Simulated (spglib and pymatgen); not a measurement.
Space group R3m, hexagonal axes (No. 160); a = b = 4.647 Å, c = 22.750 Å, α = β = 90.00°, γ = 120.00°

```
atom  site  symmetry       x       y       z
----  ----  --------  ------  ------  ------
Cd      3a        3m  0.0000  0.0000  0.0002
Hg      3a        3m  0.0000  0.0000  0.5000
Te      3a        3m  0.0000  0.0000  0.8752
Te      3a        3m  0.0000  0.0000  0.3747
```

Q: What layers does a cut along (110) meet, and what is the surface unit cell?

A: Surface mesh 8.044 Å × 8.049 Å, angle 109.5°, area 61.04 Å². The stacking repeats (up to a lateral shift) every 2.324 Å. Layers (atoms within 0.1 Å grouped), per mesh:

| layer | height (Å) | atoms | gap to next (Å) |
|---|---|---|---|
| 1 | 0.00 | Cd Hg Te2 | 2.32 |

Structure: Materials Project mp-1226741, relaxed with DFT. Worked out with spglib and pymatgen to 0.01 Å.
